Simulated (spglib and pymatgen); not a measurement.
```cif
data_Co4Sc8
_chemical_formula_sum 'Sc8 Co4'
_space_group_name_H-M_alt 'I4/mcm'
_space_group_IT_number 140
_space_group_name_Hall '-I 4 2c'
_cell_length_a 6.28256
_cell_length_b 6.28256
_cell_length_c 5.62745
_cell_angle_alpha 90.000
_cell_angle_beta 90.000
_cell_angle_gamma 90.000
loop_
_atom_site_label
_atom_site_type_symbol
_atom_site_symmetry_multiplicity
_atom_site_Wyckoff_symbol
_atom_site_fract_x
_atom_site_fract_y
_atom_site_fract_z
_atom_site_occupancy
Sc1 Sc 8 h 0.32159 0.17841 0.00000 1
Co1 Co 4 a 0.00000 0.00000 0.25000 1
```

### Question
Decompose the zone-centre vibrations into irreducible representations and say which are IR or Raman active.

### Answer
Point group 4/mmm, 6 atoms in the primitive cell, 18 modes. Γ = A1g + 2A2g + B1g + B2g + 2Eg + 2A2u + B1u + 3Eu. Acoustic: A2u + Eu. IR active: A2u + 2Eu. Raman active: A1g + B1g + B2g + 2Eg. Silent: 2A2g + B1u. (Labels as in phonopy's character tables, standard setting.)

Structure: Materials Project mp-30562, relaxed with DFT. By spglib and pymatgen, symprec 0.01 Å.
